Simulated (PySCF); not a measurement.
Gas-phase reaction: 3 GaHCl₂ → GaH + H₂ + 2 GaCl₃

Computed with PySCF and rigid-rotor harmonic-oscillator thermochemistry at 1 bar. † marks an energy on the PBE0/def2-TZVP geometry and frequencies; other levels use their own. All species are closed-shell singlets. Ga: all electrons, no relativistic terms. GaHCl₂, GaH: computed as isolated molecules; such fragments, hydroxides, amides, oligomers or adducts are transient or little studied in the gas.

ωB97X-V/def2-TZVP† gives ΔH°(298 K) = 136 kJ.

### Question
What do LDA/def2-TZVP†, PBE/def2-SVP, PBE0/def2-SVP† give?

### Answer
LDA/def2-TZVP†: 161 kJ; PBE/def2-SVP: 131 kJ; PBE0/def2-SVP†: 142 kJ. For scale, ΔH°(298 K) is 136 kJ at this level, 123 kJ at ωB97M-V/def2-TZVP†, and runs from 98 to 161 kJ over the 20 levels computed.
